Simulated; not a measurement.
# Gaps and decay in AgCl/KF stacks, part 2 of 5

Wanted: band edges and complex bands along the stacking of AgCl/KF. The crystals are AgCl rock salt(001) and KF rock salt(001), on a common net of side 3.833 Å (-3.4 % and +0.0 % against typed lattice constants near PBE's). Layer spacings come from each crystal relaxed along the normal on that net, and the joins take the mean spacing. The stacks are then relaxed. The first steps treat the bulk crystals alone. PBEsol has lattice constants of its own, so the true strain differs.

PBEsol DFT, plane waves, PAW files (the session's first sound run).

So far, gap on the k-mesh (eV): step 3 (the bulk crystal and its band edges, strain -0.0337 …) 0.688.

## (4) Relaxing along the normal, strain 0.0001, crystal KF rock salt(001)

System of this step: KF. The structure is cubic, space group Fm-3m (No. 225). The conventional cell has a = 5.420 Å, b = 5.420 Å, c = 5.420 Å, α = 90.00°, β = 90.00°, γ = 90.00°. Nearest to F lie 6 K at 2.71 Å. K has 6 F at 2.71 Å nearest. Farther neighbours and most contacts between anions are not listed.

The crystal is held to the common net and relaxed along the normal.

Input file input.yaml:

```yaml
crystal:
  lattice:
    - [3.833, 0.0, 0.0]
    - [0.0, 3.833, 0.0]
    - [0.0, 0.0, 5.4195235908]
  atoms:
    - { symbol: F, position: [0.0, 0.0, 0.0] }
    - { symbol: K, position: [0.5, 0.5, 0.0] }
    - { symbol: F, position: [0.5, 0.5, 0.5] }
    - { symbol: K, position: [0.0, 0.0, 0.5] }
kpoints:
  mp_grid: { grid: [6, 6, 4] }
scf:
  occupations: { method: fixed }
  max_iter: 120
hamiltonian:
  xc: pbesol
output: {}
relax:
  f_tol: 0.01
  max_steps: 40
  cell: { fix: [a, b, angles] }
```

On the command line:

```sh
$ dft run input.yaml --threads 4 --pin off --max-ram 10240MiB --backend cpu --events-out ev --progress --plain --runs-dir out
```

Numbers of over 12 decimals in the logs are rounded to 6 here.

What it wrote:

```text
[...]
Crystal: 4 atoms, lattice volume = 79.623 Å³
Basis set: ecut = 420 eV, 1539 PW (Γ), exchange–correlation on 54×54×80 points (8 copies of the dense FFT grid, shifted against one another)
Bands: 20, of which v1, the nominal top of the filled ones, is band 16 counted from 1 (15 counted from 0)
Symmetry: 32 space group operations
[...]
k-points: 30 of 144
[...]
SCF iter   1: F=—  HF=-4638.197748 eV  |F-HF|=—  |Δ(HF+E_count)|=         —  Δρ=1.00e-2  dr2=5.27e-2  ethr=1.77e-3  ⟨swp⟩=4.6  Hψ=2534  notcnv=0  defer=48
[...]
SCF iter   6: F=-4638.181941 eV  HF=-4638.181941 eV  |F-HF|=2.52e-8  |Δ(HF+E_count)|=   2.24e-6  Δρ=3.97e-6  dr2=6.50e-9  ethr=3.13e-10  ⟨swp⟩=4.0  Hψ=2044  notcnv=0
SCF 1 converged in 6 iterations: F = -4638.181941 eV  dr2 = 6.50e-9
[...]
relax step   1: F+E_penalty+E_count = -4638.18194121 eV  Δ(F+E_penalty+E_count) = +0.000e0 eV  max|allowed force component| = 3.809e-30 eV/Å  Δτ_max = 0.0000 Å  P = -1.804 GPa  Ω = 79.623 Å³  fix = [a, b, alpha, beta, gamma]  reactions: a -1.806, b -1.806 GPa  (6 SCF iters, dr2 threshold 1.00e-7 eV, accepted)
Crystal: 4 atoms, lattice volume = 77.818 Å³
Basis set: ecut = 420 eV, 1513 PW (Γ), exchange–correlation on 54×54×80 points (8 copies of the dense FFT grid, shifted against one another)
[...]
SCF iter   6: F=-4638.198126 eV  HF=-4638.198126 eV  |F-HF|=3.28e-8  |Δ(HF+E_count)|=   9.80e-7  Δρ=3.48e-6  dr2=1.12e-8  ethr=1.25e-9  ⟨swp⟩=4.0  Hψ=1988  notcnv=0
SCF 2 converged in 6 iterations: F = -4638.198126 eV  dr2 = 1.12e-8
relax step   2: F+E_penalty+E_count = -4638.19812573 eV  Δ(F+E_penalty+E_count) = -1.618e-2 eV  max|allowed force component| = 1.354e-29 eV/Å  Δτ_max = 0.0000 Å  P = -1.097 GPa  Ω = 77.818 Å³  energy of the carried Pulay correction = +3.716e-3 eV  fix = [a, b, alpha, beta, gamma]  reactions: a -1.471, b -1.471 GPa  (6 SCF iters, dr2 threshold 4.00e-7 eV, accepted)
Crystal: 4 atoms, lattice volume = 77.385 Å³
[...]
SCF iter   5: F=-4638.199419 eV  HF=-4638.199419 eV  |F-HF|=3.04e-8  |Δ(HF+E_count)|=   4.28e-7  Δρ=4.55e-6  dr2=1.79e-8  ethr=9.46e-10  ⟨swp⟩=4.0  Hψ=1922  notcnv=0
SCF 3 converged in 5 iterations: F = -4638.199419 eV  dr2 = 1.79e-8
relax step   3: F+E_penalty+E_count = -4638.19941855 eV  Δ(F+E_penalty+E_count) = -1.293e-3 eV  max|allowed force component| = 5.547e-30 eV/Å  Δτ_max = 0.0000 Å  P = -0.904 GPa  Ω = 77.385 Å³  energy of the carried Pulay correction = +4.620e-3 eV  fix = [a, b, alpha, beta, gamma]  reactions: a -1.388, b -1.388 GPa  (5 SCF iters, dr2 threshold 3.03e-7 eV, accepted)
[...]
relax step   4: F+E_penalty+E_count = -4638.19928927 eV  Δ(F+E_penalty+E_count) = +1.293e-4 eV  max|allowed force component| = 2.396e-29 eV/Å  Δτ_max = 0.0000 Å  P = -0.935 GPa  Ω = 77.453 Å³  energy of the carried Pulay correction = +4.477e-3 eV  fix = [a, b, alpha, beta, gamma]  reactions: a -1.401, b -1.401 GPa  (4 SCF iters, dr2 threshold 1.06e-8 eV, accepted)
[...]
relax step   5: F+E_penalty+E_count = -4638.19596767 eV  Δ(F+E_penalty+E_count) = +3.322e-3 eV  max|allowed force component| = 2.667e-29 eV/Å  Δτ_max = 0.0000 Å  P = -1.030 GPa  Ω = 77.453 Å³  fix = [a, b, alpha, beta, gamma]  reactions: a -1.463, b -1.463 GPa  stress off target by 1.63e-1 GPa on what of the cell is left free  SCF on the basis re-selected at this cell (its energy is not comparable with the rows above)  (5 SCF iters)
[...]
relax step   6: F+E_penalty+E_count = -4638.19639812 eV  Δ(F+E_penalty+E_count) = -4.304e-4 eV  max|allowed force component| = 1.935e-30 eV/Å  Δτ_max = 0.0000 Å  P = -0.954 GPa  Ω = 77.287 Å³  energy of the carried Pulay correction = +3.481e-4 eV  fix = [a, b, alpha, beta, gamma]  reactions: a -1.433, b -1.433 GPa  (5 SCF iters, dr2 threshold 6.64e-8 eV, accepted)
[...]
SCF iter   6: F=-4638.196056 eV  HF=-4638.196056 eV  |F-HF|=2.46e-11  |Δ(HF+E_count)|=  2.70e-10  Δρ=2.03e-7  dr2=1.49e-11  ethr=1.00e-12  ⟨swp⟩=2.1  Hψ=2160  notcnv=0
SCF 7 converged in 6 iterations: F = -4638.196056 eV  dr2 = 1.49e-11
relax step   7: F+E_penalty+E_count = -4638.19605617 eV  Δ(F+E_penalty+E_count) = +3.419e-4 eV  max|allowed force component| = 8.979e-30 eV/Å  Δτ_max = 0.0000 Å  P = -0.959 GPa  Ω = 77.287 Å³  fix = [a, b, alpha, beta, gamma]  reactions: a -1.435, b -1.435 GPa  stress off target by 6.97e-3 GPa on what of the cell is left free  SCF on the basis re-selected at this cell (its energy is not comparable with the rows above)  (6 SCF iters)
[...]
SCF converged after 6 iterations
Free energy (F): -4638.196056 eV
[...]
Internal energy: -4638.196056 eV  (E = F + TS)
E sigma→0 (E₀):  -4638.196056 eV
Fermi energy:    1.300504 eV
[...]
--- Stress (GPa, compression-positive) ---
       -1.435093       0.000000       0.000000
        0.000000      -1.435093       0.000000
        0.000000       0.000000      -0.006968
  P = ⅓ Tr σ = -0.9591 GPa (-9.591 kbar)
--- Relaxed structure (5 steps of the walk, 5 accepted, 2 SCFs on fresh bases) ---
[...]
cell:  # Å, volume = 77.2869 Å³
    - [3.833, 0, 0.0]
    - [0, 3.833, 0.0]
    - [0.0, 0.0, 5.260513]
  atoms:
    - { symbol: F, position: [0, 0, 0] }
    - { symbol: K, position: [0.5, 0.5, 0] }
    - { symbol: F, position: [0.5, 0.5, 0.5] }
    - { symbol: K, position: [0, 0, 0.5] }
```

It took 3.8 s on 4 threads of Arm Neoverse V2, shared host; peak memory 0.36 GiB; 13 s of CPU time.

The steps of the relaxation:

```
step  energy less that of the first step (eV)  largest force component (eV/Å)  pressure (GPa)  volume (Å³)
   1                                   0.0000                          0.0000           -1.80        79.62
   2                                  -0.0162                          0.0000           -1.10        77.82
   3                                  -0.0175                          0.0000           -0.90        77.38
   4                                  -0.0173                          0.0000           -0.93        77.45
  5*                                  -0.0140                          0.0000           -1.03        77.45
   6                                  -0.0145                          0.0000           -0.95        77.29
  7*                                  -0.0141                          0.0000           -0.96        77.29
```

Relaxation steps marked * repeat the geometry before them on a plane-wave basis chosen anew for their cell, so energy and pressure can jump there.

The run keeps the 32 symmetry operations that it works with, so distortions that break them were not tested.

```
     cell as run  before  after  change
           a (Å)   3.833  3.833  +0.0 %
           b (Å)   3.833  3.833  +0.0 %
           c (Å)   5.420  5.261  -2.9 %
volume (Å³/atom)   19.91  19.32  -2.9 %
```

Final coordinates:

```xyz
4
Lattice="3.8330 0.0000 0.0000 0.0000 3.8330 0.0000 0.0000 0.0000 5.2605" Properties=species:S:1:pos:R:3 pbc="T T T"
F     0.0000    0.0000    0.0000
K     1.9165    1.9165    0.0000
F     1.9165    1.9165    2.6303
K     0.0000    0.0000    2.6303
```

Numbers from this step:

| Property | Result |
| --- | --- |
| free energy | -4638.1961 eV |
| Fermi energy | 1.301 eV |
| pressure | -0.9591 GPa |

The cell shrank by 2.9 % in volume.

## (5) Band edges, strain 0.0001, crystal KF rock salt(001)

The band edges of the next crystal.

Input file input.yaml:

```yaml
crystal:
  lattice:
    - [3.833, 0.0, 0.0]
    - [0.0, 3.833, 0.0]
    - [0.0, 0.0, 5.260513151]
  atoms:
    - { symbol: F, position: [0.0, 0.0, 0.0] }
    - { symbol: K, position: [0.5, 0.5, 0.0] }
    - { symbol: F, position: [0.5, 0.5, 0.5] }
    - { symbol: K, position: [0.0, 0.0, 0.5] }
kpoints:
  mp_grid: { grid: [6, 6, 6] }
  band_path: { path: [VBM, CBM], npoints: 24 }
scf:
  occupations: { method: fixed }
  max_iter: 120
hamiltonian:
  xc: pbesol
output:
  eigenvalues: true
checkpoint:
  write: KF.run
  compress: false
  write_wavefunctions: false
```

What it wrote:

```text
[...]
Crystal: 4 atoms, lattice volume = 77.287 Å³
Basis set: ecut = 420 eV, 1513 PW (Γ)
Bands: 20, of which v1, the nominal top of the filled ones, is band 16 counted from 1 (15 counted from 0)
Symmetry: 32 space group operations
[...]
k-points: 40 of 216
[...]
SCF iter   1: F=—  HF=-4638.212297 eV  |F-HF|=—  |Δ(HF+E_count)|=         —  Δρ=1.03e-2  dr2=5.40e-2  ethr=1.77e-3  ⟨swp⟩=4.7  Hψ=3382  notcnv=0  defer=64
[...]
SCF iter   6: F=-4638.196192 eV  HF=-4638.196192 eV  |F-HF|=2.32e-8  |Δ(HF+E_count)|=   2.22e-6  Δρ=3.79e-6  dr2=6.04e-9  ethr=3.13e-10  ⟨swp⟩=5.7  Hψ=3233  notcnv=0
SCF 1 converged in 6 iterations: F = -4638.196192 eV  dr2 = 6.04e-9
[...]
SCF converged after 6 iterations
Free energy (F): -4638.196192 eV
[...]
Internal energy: -4638.196192 eV  (E = F + TS)
E sigma→0 (E₀):  -4638.196192 eV
Fermi energy:    1.300077 eV
[...]
--- Band table (eV; the first three rows and the last of 40) ---
  k-point 0: bands = [... 12 lower, 1.1923, 1.2558, 1.2558, 1.3001, 7.2495, 9.3074, 11.4720, 11.8161]
  k-point 1: bands = [... 12 lower, 1.1907, 1.1907, 1.2451, 1.2451, 7.5051, 9.4274, 10.9872, 11.6905]
  k-point 2: bands = [... 12 lower, 1.1905, 1.1905, 1.2209, 1.2209, 8.1609, 9.7798, 10.0341, 11.0290]
  k-point 39: bands = [... 12 lower, 1.0765, 1.0765, 1.0765, 1.0765, 10.9153, 10.9153, 10.9153, 10.9153]
```

Run time: 2.2 s. Hardware: 4 threads; peak memory 0.34 GiB.

This step gave:

- free energy: -4638.1962 eV
- Fermi energy: 1.300 eV
- gap on the k-mesh: 5.949 eV
- gap on path: 5.949 eV, by band count; negative where bands overlap
- edge places on path: 0, 0 1/A along the path

Levels at VBM (eV): -0.20, -0.11, -0.11, -0.04, -0.04, 0.00, 5.95.

The searched edges give 5.95 eV, as on the mesh.

## (6) Relaxing the interfaces, stack AgCl 2 / KF 2, atomic layers of each crystal 2×2

System of this step: AgCl (2) / KF (2). The cell holds 8 atoms: 2 Cl, 2 Ag, 2 F and 2 K. Its edges and angles: a = 3.833 Å, b = 3.833 Å, c = 10.740 Å, α = 90.0°, β = 90.0°, γ = 90.0°. Regions: 0: AgCl, 4 atoms (2 Cl and 2 Ag); 1: KF, 4 atoms (2 F and 2 K). The structure's axis is c.

The stack is relaxed at a fixed cell, since the spacings at the joins were only estimated. The total length stays as laid.

Input file input.yaml:

```yaml
crystal:
  lattice:
    - [3.833, 0.0, 0.0]
    - [0.0, 3.833, 0.0]
    - [0.0, 0.0, 10.7403795791]
  atoms:
    - { symbol: Cl, position: [0.0, 0.0, 0.0] }
    - { symbol: Ag, position: [0.5, 0.5, 0.0] }
    - { symbol: Cl, position: [0.5, 0.5, 0.2551058083] }
    - { symbol: Ag, position: [0.0, 0.0, 0.2551058083] }
    - { symbol: F, position: [0.0, 0.0, 0.5051058083] }
    - { symbol: K, position: [0.5, 0.5, 0.5051058083] }
    - { symbol: F, position: [0.5, 0.5, 0.75] }
    - { symbol: K, position: [0.0, 0.0, 0.75] }
kpoints:
  mp_grid: { grid: [6, 6, 2] }
scf:
  occupations: { method: fixed }
  max_iter: 120
hamiltonian:
  xc: pbesol
output:
  eigenvalues: false
  forces: true
relax:
  f_tol: 0.02
  max_steps: 40
```

What it wrote:

```text
settings of this run that can trade accuracy for cost: output.eigenvalues: false. Do not mix this run's numbers with those of runs without the same settings; the input reference describes each key
[...]
Crystal: 8 atoms, lattice volume = 157.796 Å³
Basis set: ecut = 420 eV, 3067 PW (Γ), exchange–correlation on 54×54×144 points (8 copies of the dense FFT grid, shifted against one another)
Bands: 51, of which v1, the nominal top of the filled ones, is band 42 counted from 1 (41 counted from 0)
Symmetry: 16 space group operations
[...]
k-points: 20 of 72
[...]
SCF iter   1: F=—  HF=-21805.264089 eV  |F-HF|=—  |Δ(HF+E_count)|=         —  Δρ=9.47e-3  dr2=1.20e-1  ethr=1.77e-3  ⟨swp⟩=4.8  Hψ=3217  notcnv=0  defer=140
[...]
SCF iter   6: F=-21805.230215 eV  HF=-21805.230214 eV  |F-HF|=1.27e-6  |Δ(HF+E_count)|=   4.61e-6  Δρ=5.98e-5  dr2=6.34e-6  ethr=1.19e-8  ⟨swp⟩=3.0  Hψ=3608  notcnv=0
SCF 1 converged in 6 iterations: F = -21805.230215 eV  dr2 = 6.34e-6
[...]
relax step   1: F+E_penalty+E_count = -21805.23021530 eV  Δ(F+E_penalty+E_count) = +0.000e0 eV  max|allowed force component| = 9.905e-1 eV/Å  Δτ_max = 0.0000 Å  (6 SCF iters, dr2 threshold 1.00e-5 eV, accepted)
[...]
SCF iter   7: F=-21805.334783 eV  HF=-21805.334778 eV  |F-HF|=5.10e-6  |Δ(HF+E_count)|=   1.44e-5  Δρ=6.61e-5  dr2=8.29e-6  ethr=7.30e-8  ⟨swp⟩=4.0  Hψ=3094  notcnv=0
SCF 2 converged in 7 iterations: F = -21805.334783 eV  dr2 = 8.29e-6
relax step   2: F+E_penalty+E_count = -21805.33478304 eV  Δ(F+E_penalty+E_count) = -1.046e-1 eV  max|allowed force component| = 6.108e-1 eV/Å  Δτ_max = 0.1942 Å  (7 SCF iters, dr2 threshold 6.13e-5 eV, accepted)
[...]
SCF iter   7: F=-21805.431703 eV  HF=-21805.431700 eV  |F-HF|=2.30e-6  |Δ(HF+E_count)|=   2.86e-5  Δρ=6.65e-5  dr2=7.04e-6  ethr=2.78e-8  ⟨swp⟩=4.0  Hψ=3213  notcnv=0
SCF 3 converged in 7 iterations: F = -21805.431703 eV  dr2 = 7.04e-6
relax step   3: F+E_penalty+E_count = -21805.43170254 eV  Δ(F+E_penalty+E_count) = -9.692e-2 eV  max|allowed force component| = 2.140e-1 eV/Å  Δτ_max = 0.1737 Å  (7 SCF iters, dr2 threshold 2.33e-5 eV, accepted)
[...]
relax step   4: F+E_penalty+E_count = -21805.44766945 eV  Δ(F+E_penalty+E_count) = -1.597e-2 eV  max|allowed force component| = 3.523e-2 eV/Å  Δτ_max = 0.0600 Å  (7 SCF iters, dr2 threshold 5.62e-6 eV, accepted)
SCF iter   1: F=—  HF=-21805.448603 eV  |F-HF|=—  |Δ(HF+E_count)|=         —  Δρ=8.73e-4  dr2=1.92e-3  ethr=2.24e-5  ⟨swp⟩=3.0  Hψ=1757  notcnv=0  defer=80
[...]
SCF iter   7: F=-21805.448030 eV  HF=-21805.448030 eV  |F-HF|=7.99e-9  |Δ(HF+E_count)|=   5.14e-8  Δρ=3.39e-6  dr2=1.93e-8  ethr=1.19e-10  ⟨swp⟩=4.0  Hψ=3134  notcnv=0
SCF 5 converged in 7 iterations: F = -21805.448030 eV  dr2 = 1.93e-8
relax step   5: F+E_penalty+E_count = -21805.44802971 eV  Δ(F+E_penalty+E_count) = -3.603e-4 eV  max|allowed force component| = 1.203e-3 eV/Å  Δτ_max = 0.0078 Å  (7 SCF iters, accepted)
SCF converged after 7 iterations
Free energy (F): -21805.448030 eV
[...]
Internal energy: -21805.448030 eV  (E = F + TS)
E sigma→0 (E₀):  -21805.448030 eV
Fermi energy:    6.534758 eV
[...]
--- Forces (eV/Å), atoms counted from 1 ---
  atom   1  Cl    -0.00000000     0.00000000     0.00120331
  atom   2  Ag     0.00000000     0.00000000     0.00031852
  atom   3  Cl    -0.00000000     0.00000000    -0.00120331
  atom   4  Ag     0.00000000     0.00000000    -0.00031852
  atom   5  F     -0.00000000     0.00000000    -0.00033224
  atom   6  K      0.00000000     0.00000000    -0.00057210
  atom   7  F     -0.00000000     0.00000000     0.00033224
  atom   8  K      0.00000000     0.00000000     0.00057210
  max |Σ_I F_I| component: 2.26e-26 eV/Å
--- Relaxed structure (5 steps of the walk, 5 accepted, 0 SCFs on fresh bases) ---
  F+E_penalty+E_count = -21805.44802971 eV   max|allowed force component| = 1.203e-3 eV/Å
  atoms:
    - { symbol: Cl, position: [0, 0, 0.012404] }
    - { symbol: Ag, position: [0.5, 0.5, -0.011035] }
    - { symbol: Cl, position: [0.5, 0.5, 0.242702] }
    - { symbol: Ag, position: [0, 0, 0.266140] }
    - { symbol: F, position: [0, 0, 0.503326] }
    - { symbol: K, position: [0.5, 0.5, 0.511879] }
    - { symbol: F, position: [0.5, 0.5, 0.751779] }
    - { symbol: K, position: [0, 0, 0.743226] }
[...]
```

It took 10 s on 4 threads; peak memory 0.56 GiB; 37 s of CPU time.

The steps of the relaxation:

```
step  energy less that of the first step (eV)  largest force component (eV/Å)
   1                                   0.0000                          0.9905
   2                                  -0.1046                          0.6108
   3                                  -0.2015                          0.2140
   4                                  -0.2175                          0.0352
   5                                  -0.2178                          0.0012
```

Forces are held to the 16 operations that the run works with; a distortion that breaks them can't arise in this run.

The atoms that moved most (Å):

```
atom     dx     dy      dz  length
 Cl3  0.000  0.000  -0.133   0.133
 Cl1  0.000  0.000   0.133   0.133
 Ag2  0.000  0.000  -0.119   0.119
 Ag4  0.000  0.000   0.119   0.119
  K8  0.000  0.000  -0.073   0.073
  K6  0.000  0.000   0.073   0.073
  F7  0.000  0.000   0.019   0.019
  F5  0.000  0.000  -0.019   0.019
```

Numbers from this step:

```
free energy  : -21805.4480 eV
Fermi energy : 6.535 eV
```

The largest force component on a free atom ends at 0.0012 eV/Å.

(Part 2 of 5 ends here.)

[Logs are printed without paths, hosts, clocks, repeated set-up lines and the standing remarks that a program may print on its own settings, such as how far it seeks lower states.]

[Hosts, paths, dates, database ids (printed as entryN), source tags and the programs' standing remarks are cut or masked in the printed files.]
